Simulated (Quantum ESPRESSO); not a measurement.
## Band energies of Sr$_{2}$NCl at -3 % isotropic strain

```xyz
4
Lattice="1.8651 1.0768 6.7642 -1.8651 1.0768 6.7642 0.0000 -2.1537 6.7642" Properties=species:S:1:pos:R:3 pbc="T T T"
N      0.0000     0.0000    10.1462
Cl     0.0000     0.0000     0.0000
Sr     0.0000     0.0000    15.5873
Sr     0.0000     0.0000     4.7051
```

norm-conserving PBEsol (Quantum ESPRESSO, 84 Ry, scalar-relativistic); path ΓLB1,BZΓX,QFP1Z,LP; energies in eV from the valence-band maximum.

```csv
k (1/Å),point,band 12,band 13,band 14,band 15,band 16,band 17,band 18,band 19
0.00,Γ,-3.99,-3.99,-1.02,-0.22,-0.22,2.51,3.38,4.38
0.22,,-4.21,-4.03,-0.96,-0.44,-0.20,3.00,3.60,4.02
0.44,,-4.75,-4.14,-0.80,-0.60,-0.16,3.13,3.81,4.44
0.77,,-4.93,-4.30,-1.07,-0.17,-0.11,2.65,3.64,4.85
0.98,L,-4.87,-4.34,-1.19,-0.10,-0.10,2.58,3.45,5.05
1.36,,-4.92,-4.86,-0.71,-0.20,-0.11,3.43,4.27,4.48
1.60,B1,-5.12,-4.90,-0.48,-0.38,-0.10,3.65,3.68,4.95
1.60,B,-5.12,-4.90,-0.48,-0.38,-0.10,3.65,3.68,4.95
1.82,,-4.91,-4.76,-0.65,-0.36,-0.08,3.07,3.24,5.19
2.03,,-5.02,-4.42,-0.60,-0.53,-0.11,2.77,3.21,4.87
2.24,,-4.73,-4.17,-0.92,-0.42,-0.19,2.93,3.61,4.43
2.56,,-4.04,-3.98,-1.53,-0.35,-0.34,3.15,4.31,4.65
2.67,Z,-3.97,-3.97,-1.59,-0.36,-0.36,3.12,4.32,4.89
2.79,,-3.97,-3.97,-1.51,-0.34,-0.34,3.12,3.91,4.85
3.13,Γ,-3.99,-3.99,-1.02,-0.22,-0.22,2.51,3.38,4.38
3.34,,-4.20,-4.03,-0.96,-0.44,-0.21,2.98,3.67,3.96
3.66,,-4.95,-4.28,-0.70,-0.67,-0.13,3.33,4.15,4.43
3.87,,-4.99,-4.56,-0.63,-0.46,-0.07,3.46,3.93,4.60
4.18,,-5.08,-4.92,-0.47,-0.36,-0.11,3.79,4.18,4.37
4.28,X,-5.16,-4.90,-0.43,-0.41,-0.10,3.63,3.87,4.72
4.28,Q,-5.16,-4.90,-0.43,-0.41,-0.10,3.63,3.87,4.72
4.50,,-4.91,-4.74,-0.64,-0.25,-0.06,2.45,4.13,5.17
4.82,F,-4.95,-4.37,-0.79,-0.03,0.00,1.53,4.35,5.65
4.82,P1,-4.94,-4.36,-0.88,-0.05,-0.02,1.68,4.31,5.44
4.91,,-4.96,-4.35,-0.84,-0.10,-0.02,1.68,4.24,5.52
5.19,,-5.08,-4.22,-0.75,-0.40,-0.10,2.18,3.93,5.06
5.37,,-4.61,-4.10,-1.05,-0.38,-0.21,2.81,4.09,4.45
5.65,,-4.02,-3.98,-1.55,-0.35,-0.35,3.15,4.32,4.69
5.74,Z,-3.97,-3.97,-1.59,-0.36,-0.36,3.12,4.32,4.89
5.74,L,-4.87,-4.34,-1.19,-0.10,-0.10,2.58,3.45,5.05
6.05,P,-4.94,-4.36,-0.88,-0.05,-0.02,1.68,4.31,5.44
```

The PBEsol gap is direct, 1.53 eV at F. Another valence extremum on the path lies within 0.02 eV, too close to call.

Geometry strained from the cell relaxed with PBEsol, atoms relaxed again.
